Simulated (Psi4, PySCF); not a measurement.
Input for Psi4:
```
memory 2 GB

molecule {
0 2
  C    -2.16952056   -0.96371238    0.07569488
  C    -1.25439969    0.27222208    0.18296405
  C    -1.54327689    1.00334319    1.50898963
  C    -1.58299122    1.21910886   -0.97253139
  C     0.18526337   -0.16518489    0.15311614
  O     0.63958026   -1.02179992    1.13698647
  C     1.13483401    0.21623438   -0.80453195
  C     2.39937829   -0.17981805   -0.82337117
  O     3.52317864   -0.50335577   -0.87960940
  H    -3.21338014   -0.65910296    0.09842768
  H    -1.98130486   -1.48850574   -0.85819613
  H    -2.00572333   -1.66105997    0.89543191
  H    -0.90692985    1.88084708    1.59864473
  H    -1.36368815    0.36446254    2.37198138
  H    -2.58227117    1.32346200    1.54023902
  H    -1.42368423    0.73250252   -1.93159492
  H    -0.97587916    2.11955417   -0.92186767
  H    -2.62843824    1.51399166   -0.91415755
  H    -0.08361825   -1.22081330    1.74040083
  H     0.84712260    0.88274860   -1.60030702
}

set basis sto-3g
set reference uhf
set freeze_core true
set mp2_type conv
set scf_type pk
set puream true
set d_convergence 1e-8

energy('mp2')
print_variables()
```

Question: Write the same job for PySCF.

Answer: This is not unique; one that fits is 
```python
from pyscf import gto, scf, mp

mol = gto.Mole()
mol.atom = '''
    C    -2.169521   -0.963712    0.075695
    C    -1.254400    0.272222    0.182964
    C    -1.543277    1.003343    1.508990
    C    -1.582991    1.219109   -0.972531
    C     0.185263   -0.165185    0.153116
    O     0.639580   -1.021800    1.136986
    C     1.134834    0.216234   -0.804532
    C     2.399378   -0.179818   -0.823371
    O     3.523179   -0.503356   -0.879609
    H    -3.213380   -0.659103    0.098428
    H    -1.981305   -1.488506   -0.858196
    H    -2.005723   -1.661060    0.895432
    H    -0.906930    1.880847    1.598645
    H    -1.363688    0.364463    2.371981
    H    -2.582271    1.323462    1.540239
    H    -1.423684    0.732503   -1.931595
    H    -0.975879    2.119554   -0.921868
    H    -2.628438    1.513992   -0.914158
    H    -0.083618   -1.220813    1.740401
    H     0.847123    0.882749   -1.600307
'''
mol.basis = 'sto-3g'
mol.charge = 0
mol.spin = 1
mol.verbose = 4
mol.build()

mf = scf.UHF(mol)
mf.kernel()

pt = mp.MP2(mf, frozen=9)
pt.kernel()
print('E(MP2) = %.10f' % pt.e_tot)
```

Both were run: Psi4 gave -416.283306 Eh and PySCF -416.283307 Eh, 0.002 mEh apart.
